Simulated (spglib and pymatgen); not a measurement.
Cr(BMo)₂: tetragonal, a = 5.8078 Å, b = 5.8078 Å, c = 3.1144 Å, α = 90.00°, β = 90.00°, γ = 90.00°.

Task: Give the spacings of the planes (3 -2 2) and (2 -1 3) and the angle between them.

Result: d(3 -2 2) = 1.120 Å, d(2 -1 3) = 0.964 Å, angle between normals 22.5°; both lie in the zone [-4 -5 1].

Task: Compute d for (301) and (-1 0 1) and their interplanar angle.

Result: d(301) = 1.644 Å, d(-1 0 1) = 2.745 Å, angle between normals 86.3°; both lie in the zone [0 -1 0].

Task: Give the spacings of the planes (223) and (0 3 -1) and the angle between them.

Result: d(223) = 0.926 Å, d(0 3 -1) = 1.644 Å, angle between normals 101.5°; both lie in the zone [-11 2 6].

Structure: Materials Project mp-1206931, relaxed with DFT. By spglib and pymatgen, symprec 0.01 Å.
